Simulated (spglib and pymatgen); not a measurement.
Simulated powder pattern, Cu Kα, λ = 1.54184 Å (kinematic, ideal powder, no thermal factors, no anomalous dispersion; the 14 strongest lines at most, above 1 %, up to 2θ = 90°):

```json
[
 {"2θ (°)": "15.98", "I/Imax (%)": "100"},
 {"2θ (°)": "20.96", "I/Imax (%)": "14"},
 {"2θ (°)": "22.71", "I/Imax (%)": "49"},
 {"2θ (°)": "23.26", "I/Imax (%)": "33"},
 {"2θ (°)": "24.42", "I/Imax (%)": "40"},
 {"2θ (°)": "25.61", "I/Imax (%)": "43"},
 {"2θ (°)": "29.35", "I/Imax (%)": "28"},
 {"2θ (°)": "29.81", "I/Imax (%)": "35"},
 {"2θ (°)": "31.68", "I/Imax (%)": "13"},
 {"2θ (°)": "32.28", "I/Imax (%)": "32"},
 {"2θ (°)": "37.03", "I/Imax (%)": "24"},
 {"2θ (°)": "38.27", "I/Imax (%)": "11"},
 {"2θ (°)": "39.69", "I/Imax (%)": "11"},
 {"2θ (°)": "49.29", "I/Imax (%)": "12"}
]
```

**Question.** Which structure gives this pattern?
A. CuH2SO5, P-1 (No. 2), a = 5.0567 Å, b = 5.2451 Å, c = 7.8166 Å, α = 108.98°, β = 108.00°, γ = 90.42°
B. NaH2(SO2)2, C2 (No. 5), a = 15.0866 Å, b = 6.4886 Å, c = 5.4721 Å, α = γ = 90.00°, β = 105.50°
C. ZnH12(SO6)2, P-1 (No. 2), a = 6.5409 Å, b = 6.7488 Å, c = 7.0223 Å, α = 101.81°, β = 96.43°, γ = 94.65°
D. ZnH2(SO4)2, P2₁/c (No. 14), a = 4.9761 Å, b = 8.3772 Å, c = 8.3146 Å, α = γ = 90.00°, β = 117.13°

**Answer.** D, ZnH2(SO4)2, P2₁/c (No. 14), a = 4.9761 Å, b = 8.3772 Å, c = 8.3146 Å, α = γ = 90.00°, β = 117.13°

Other candidates: CuH2SO5, DFT-relaxed, Materials Project mp-24522; NaH2(SO2)2, DFT-relaxed, Materials Project mp-1190311; ZnH12(SO6)2, DFT-relaxed, Materials Project mp-24345.

Structure: Materials Project mp-24502, relaxed with DFT. (spglib and pymatgen; tolerance 0.01 Å.)
